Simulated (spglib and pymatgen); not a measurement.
**Ba5Sn3 structure problem**

A powder of Ba₅Sn₃ is tetragonal.

Simulated powder pattern, Ag Kα, λ = 0.560885 Å (kinematic, ideal powder, no thermal factors, no anomalous dispersion; the 18 strongest lines at most, above 1 %, up to 2θ = 30°):

```
2θ (°)  I/Imax (%)
------  ----------
3.72           9.3
8.98            11
9.69           100
10.02           22
10.28           65
11.18           12
11.20           48
12.23           15
12.92           14
14.74           17
14.93           13
15.66           18
16.81           20
18.70           18
19.61           22
19.65           17
22.08           11
23.75          9.6
```

Task: Index the lines and give the lattice centring and cell parameters.

Result: Centring I, a = b = 9.0857 Å, c = 17.2717 Å, α = β = γ = 90.00°. Lines: 3.72° (002), 8.98° (114), 9.69° (213), 10.02° (220), 10.28° (204), 11.18° (006), 11.20° (310), 12.23° (215), 12.92° (321), 14.74° (411), 14.93° (008), 15.66° (413), 16.81° (334), 18.70° (318), 19.61° (514), 19.65° (417), 22.08° (2 1 11), 23.75° (624). The structure behind the pattern has space group I4/mcm (No. 140); the lines alone need not fix it.

Coordinates from mp-17325 of the Materials Project (computed, not measured). (spglib and pymatgen; tolerance 0.01 Å.)
